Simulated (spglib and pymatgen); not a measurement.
TaSe$_{2}$: one structure

Space group R3m, hexagonal axes (No. 160); a = 3.4718 Å, b = 3.4718 Å, c = 20.2178 Å, α = 90.00°, β = 90.00°, γ = 120.00°

```
atom  site  symmetry       x       y       z
----  ----  --------  ------  ------  ------
Ta      3a        3m  0.0000  0.0000  0.9999
Se      3a        3m  0.0000  0.0000  0.7489
Se      3a        3m  0.0000  0.0000  0.5842
```

**Question.** Compute the powder pattern for Ag Kα radiation (λ = 0.560885 Å).

**Answer.** Simulated powder pattern, Ag Kα, λ = 0.560885 Å (kinematic, ideal powder, no thermal factors, no anomalous dispersion; the 30 strongest lines at most, above 1 %, up to 2θ = 30°):

```tsv
2θ (°)	I/Imax (%)	hkl
4.77	100	(0003)
10.82	38	(1 0 -1 1)
11.17	32	(0 1 -1 2)
12.46	52	(1 0 -1 4)
13.35	63	(0 1 -1 5)
14.34	6.9	(0009)
15.48	44	(1 0 -1 7)
16.67	26	(0 1 -1 8)
18.59	40	(1 1 -2 0)
19.16	12	(0 0 0 12)
19.21	22	(1 1 -2 3)
19.24	8.0	(1 0 -1 10)
20.60	6.9	(0 1 -1 11)
21.56	6.1	(0 2 -2 1)
21.74	5.6	(2 0 -2 2)
22.45	11	(0 2 -2 4)
22.96	14	(2 0 -2 5)
23.43	4.8	(1 0 -1 13)
23.56	11	(1 1 -2 9)
24.28	12	(0 2 -2 7)
24.88	3.8	(0 1 -1 14)
25.07	8.1	(2 0 -2 8)
26.83	27	(1 1 -2 12)
26.88	3.0	(0 2 -2 10)
27.86	5.2	(1 0 -1 16)
28.62	5.2	(2 1 -3 1)
28.76	4.8	(1 2 -3 2)
29.30	9.3	(2 1 -3 4)
29.38	6.3	(0 1 -1 17)
29.71	13	(1 2 -3 5)
```

Structure: Materials Project mp-7834, relaxed with DFT. Analysis: spglib and pymatgen, 0.01 Å.
